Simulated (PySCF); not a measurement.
Gas-phase reaction: 3 SnH2 + 3 HF → SnHF3 + 2 SnH4

Computed with PySCF and rigid-rotor harmonic-oscillator thermochemistry at 1 bar. † marks an energy on the PBE0/def2-TZVP geometry and frequencies; other levels use their own. All species are closed-shell singlets. B3LYP is the form with VWN-RPA correlation. Sn: scalar-relativistic def2 core potential, no spin-orbit coupling. SnH2, SnHF3: computed as isolated molecules; such fragments, hydroxides, amides, oligomers or adducts are transient or little studied in the gas.

| level | ΔH°(298 K), kJ |
|---|---|
| B3LYP/def2-TZVP† | ? |
| BLYP/def2-TZVP† | -333 |
| PBE/def2-SVP | -406 |
| r2SCAN/def2-TZVP† | -446 |
| ωB97M-V/def2-TZVP† | ? |

Question: Some entries are withheld; supply them.

Answer: 
- B3LYP/def2-TZVP†, ΔH°(298 K), kJ: -356
- ωB97M-V/def2-TZVP†, ΔH°(298 K), kJ: -414
